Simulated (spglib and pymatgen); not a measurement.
**MnV₃ in Fm-3m**

Space group Fm-3m (No. 225); a = b = c = 5.8243 Å, α = β = γ = 90.00°

| atom | site | symmetry | x | y | z |
|---|---|---|---|---|---|
| Mn | 4b | m-3m | 0.5000 | 0.5000 | 0.5000 |
| V | 8c | -43m | 0.2500 | 0.2500 | 0.2500 |
| V | 4a | m-3m | 0.0000 | 0.0000 | 0.0000 |

Question: Expand the sites to the full conventional cell.

Answer: 16 atoms, in fractional coordinates:

```json
[
 {"atom": "Mn", "x": "0.0000", "y": "0.0000", "z": "0.5000"},
 {"atom": "Mn", "x": "0.0000", "y": "0.5000", "z": "0.0000"},
 {"atom": "Mn", "x": "0.5000", "y": "0.0000", "z": "0.0000"},
 {"atom": "Mn", "x": "0.5000", "y": "0.5000", "z": "0.5000"},
 {"atom": "V", "x": "0.2500", "y": "0.2500", "z": "0.2500"},
 {"atom": "V", "x": "0.2500", "y": "0.2500", "z": "0.7500"},
 {"atom": "V", "x": "0.2500", "y": "0.7500", "z": "0.2500"},
 {"atom": "V", "x": "0.2500", "y": "0.7500", "z": "0.7500"},
 {"atom": "V", "x": "0.7500", "y": "0.2500", "z": "0.2500"},
 {"atom": "V", "x": "0.7500", "y": "0.2500", "z": "0.7500"},
 {"atom": "V", "x": "0.7500", "y": "0.7500", "z": "0.2500"},
 {"atom": "V", "x": "0.7500", "y": "0.7500", "z": "0.7500"},
 {"atom": "V", "x": "0.0000", "y": "0.0000", "z": "0.0000"},
 {"atom": "V", "x": "0.0000", "y": "0.5000", "z": "0.5000"},
 {"atom": "V", "x": "0.5000", "y": "0.0000", "z": "0.5000"},
 {"atom": "V", "x": "0.5000", "y": "0.5000", "z": "0.0000"}
]
```

Coordinates from mp-864984 of the Materials Project (computed, not measured). (spglib and pymatgen; tolerance 0.01 Å.)
